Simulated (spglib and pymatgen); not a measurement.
```cif
data_Ho6MnTe2
_chemical_formula_sum 'Ho6 Mn1 Te2'
_space_group_name_H-M_alt 'P-62m'
_space_group_IT_number 189
_space_group_name_Hall 'P -6 -2'
_cell_length_a 8.21501
_cell_length_b 8.21501
_cell_length_c 4.14041
_cell_angle_alpha 90.000
_cell_angle_beta 90.000
_cell_angle_gamma 120.000
loop_
_atom_site_label
_atom_site_type_symbol
_atom_site_symmetry_multiplicity
_atom_site_Wyckoff_symbol
_atom_site_fract_x
_atom_site_fract_y
_atom_site_fract_z
_atom_site_occupancy
Ho1 Ho 3 g 0.60506 0.60506 0.50000 1
Ho2 Ho 3 f 0.23991 0.23991 0.00000 1
Mn1 Mn 1 b 0.00000 0.00000 0.50000 1
Te1 Te 2 c 0.33333 0.66667 0.00000 1
```

List the strongest reflections for Cu Kα radiation (λ = 1.54184 Å).

Simulated powder pattern, Cu Kα, λ = 1.54184 Å (kinematic, ideal powder, no thermal factors, no anomalous dispersion; the 30 strongest lines at most, above 1 %, up to 2θ = 90°):

```json
[
 {"2θ (°)": "30.66", "d (Å)": "2.916", "I/Imax (%)": "100", "hkl": "(1 1 -2 1)"},
 {"2θ (°)": "33.20", "d (Å)": "2.698", "I/Imax (%)": "54", "hkl": "(2 0 -2 1)"},
 {"2θ (°)": "33.32", "d (Å)": "2.689", "I/Imax (%)": "60", "hkl": "(2 1 -3 0)"},
 {"2θ (°)": "37.94", "d (Å)": "2.371", "I/Imax (%)": "27", "hkl": "(3 0 -3 0)"},
 {"2θ (°)": "39.98", "d (Å)": "2.255", "I/Imax (%)": "25", "hkl": "(2 1 -3 1)"},
 {"2θ (°)": "43.73", "d (Å)": "2.070", "I/Imax (%)": "21", "hkl": "(0002)"},
 {"2θ (°)": "44.09", "d (Å)": "2.054", "I/Imax (%)": "4.0", "hkl": "(2 2 -4 0)"},
 {"2θ (°)": "46.00", "d (Å)": "1.973", "I/Imax (%)": "6.5", "hkl": "(3 1 -4 0)"},
 {"2θ (°)": "51.29", "d (Å)": "1.781", "I/Imax (%)": "16", "hkl": "(3 1 -4 1)"},
 {"2θ (°)": "56.06", "d (Å)": "1.640", "I/Imax (%)": "28", "hkl": "(2 1 -3 2)"},
 {"2θ (°)": "56.29", "d (Å)": "1.634", "I/Imax (%)": "6.7", "hkl": "(4 0 -4 1)"},
 {"2θ (°)": "56.37", "d (Å)": "1.632", "I/Imax (%)": "3.6", "hkl": "(3 2 -5 0)"},
 {"2θ (°)": "59.25", "d (Å)": "1.560", "I/Imax (%)": "15", "hkl": "(3 0 -3 2)"},
 {"2θ (°)": "59.55", "d (Å)": "1.552", "I/Imax (%)": "5.1", "hkl": "(4 1 -5 0)"},
 {"2θ (°)": "61.02", "d (Å)": "1.518", "I/Imax (%)": "23", "hkl": "(3 2 -5 1)"},
 {"2θ (°)": "64.06", "d (Å)": "1.454", "I/Imax (%)": "13", "hkl": "(4 1 -5 1)"},
 {"2θ (°)": "65.33", "d (Å)": "1.428", "I/Imax (%)": "4.6", "hkl": "(3 1 -4 2)"},
 {"2θ (°)": "65.61", "d (Å)": "1.423", "I/Imax (%)": "5.3", "hkl": "(5 0 -5 0)"},
 {"2θ (°)": "68.53", "d (Å)": "1.369", "I/Imax (%)": "3.2", "hkl": "(3 3 -6 0)"},
 {"2θ (°)": "69.97", "d (Å)": "1.344", "I/Imax (%)": "5.0", "hkl": "(4 2 -6 0)"},
 {"2θ (°)": "72.21", "d (Å)": "1.308", "I/Imax (%)": "8.8", "hkl": "(1 1 -2 3)"},
 {"2θ (°)": "73.62", "d (Å)": "1.287", "I/Imax (%)": "5.4", "hkl": "(2 0 -2 3)"},
 {"2θ (°)": "73.95", "d (Å)": "1.282", "I/Imax (%)": "3.2", "hkl": "(3 2 -5 2)"},
 {"2θ (°)": "74.15", "d (Å)": "1.279", "I/Imax (%)": "6.5", "hkl": "(4 2 -6 1)"},
 {"2θ (°)": "76.73", "d (Å)": "1.242", "I/Imax (%)": "4.8", "hkl": "(4 1 -5 2)"},
 {"2θ (°)": "77.78", "d (Å)": "1.228", "I/Imax (%)": "3.5", "hkl": "(2 1 -3 3)"},
 {"2θ (°)": "82.21", "d (Å)": "1.173", "I/Imax (%)": "5.7", "hkl": "(5 0 -5 2)"},
 {"2θ (°)": "84.92", "d (Å)": "1.142", "I/Imax (%)": "3.7", "hkl": "(3 3 -6 2)"},
 {"2θ (°)": "85.95", "d (Å)": "1.131", "I/Imax (%)": "3.8", "hkl": "(3 1 -4 3)"},
 {"2θ (°)": "86.27", "d (Å)": "1.128", "I/Imax (%)": "6.0", "hkl": "(4 2 -6 2)"}
]
```

Coordinates from mp-1079239 of the Materials Project (computed, not measured). Worked out with spglib and pymatgen to 0.01 Å.
